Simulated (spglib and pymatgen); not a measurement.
An unreduced description of a crystal follows.

```xyz
5
Lattice="-1.7068 5.2960 -2.3933 2.3750 -2.5803 4.9386 2.8385 1.3009 -2.1331" Properties=species:S:1:pos:R:3 pbc="T T T"
Co     2.5403     0.6898     0.0586
Co     1.4551     1.3972     2.3978
Eu     1.1443     3.6915     0.0316
P      3.5810     1.3763     1.8621
P      0.4145     0.7107     0.5944
```

Problem. Reduce this cell to its standard setting and name the space group.

Solution. Tetragonal, point group 4/mmm, Pearson symbol tI10; the primitive cell holds 5 atoms. Sites, in one of the equivalent choices of origin:

Space group I4/mmm (No. 139); a = b = 3.7815 Å, c = 10.8699 Å, α = β = γ = 90.00°

```json
[
 {"atom": "Eu", "site": "2a", "symmetry": "4/mmm", "x": "0.0000", "y": "0.0000", "z": "0.0000"},
 {"atom": "Co", "site": "4d", "symmetry": "-4m2", "x": "0.0000", "y": "0.5000", "z": "0.2500"},
 {"atom": "P", "site": "4e", "symmetry": "4mm", "x": "0.0000", "y": "0.0000", "z": "0.3521"}
]
```

The structure is the DFT-relaxed one (GGA, GGA+U or r2SCAN) of Materials Project entry mp-20038. By spglib and pymatgen, symprec 0.01 Å.
